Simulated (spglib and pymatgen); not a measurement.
Space group P6₃/mmc (No. 194); a = 4.7684 Å, b = 4.7684 Å, c = 15.6992 Å, α = 90.00°, β = 90.00°, γ = 120.00°

```json
[
 {"atom": "K", "site": "2a", "symmetry": "-3m.", "x": "0.0000", "y": "0.0000", "z": "0.0000"},
 {"atom": "K", "site": "2d", "symmetry": "-6m2", "x": "0.6667", "y": "0.3333", "z": "0.2500"}
]
```

**Question.** Decompose the zone-centre vibrations into irreducible representations and say which are IR or Raman active.

**Answer.** Point group 6/mmm, 4 atoms in the primitive cell, 12 modes. Γ = B1g + E2g + 2A2u + B2u + 2E1u + E2u. Acoustic: A2u + E1u. IR active: A2u + E1u. Raman active: E2g. Silent: B1g + B2u + E2u. (Labels as in phonopy's character tables, standard setting.)…

**Question.** Which tensor components does the point group allow?

**Answer.** 
```
Item                                                                                   Result
------------------------  -------------------------------------------------------------------
Point group                                                                             6/mmm
Centre of inversion                                                                       yes
Chiral (Sohncke) group                                                                     no
Spontaneous polarisation                                                            forbidden
Dielectric tensor                                       2 independent; non-zero ε11, ε22, ε33
Piezoelectric tensor                                                                 all zero
Elastic tensor            5 independent; non-zero C11, C12, C13, C22, C23, C33, C44, C55, C66
```

(Cartesian frame: a along x, b in the xy plane; Voigt indices.)

Structure: Materials Project mp-604318, relaxed with DFT. Worked out with spglib and pymatgen to 0.01 Å.
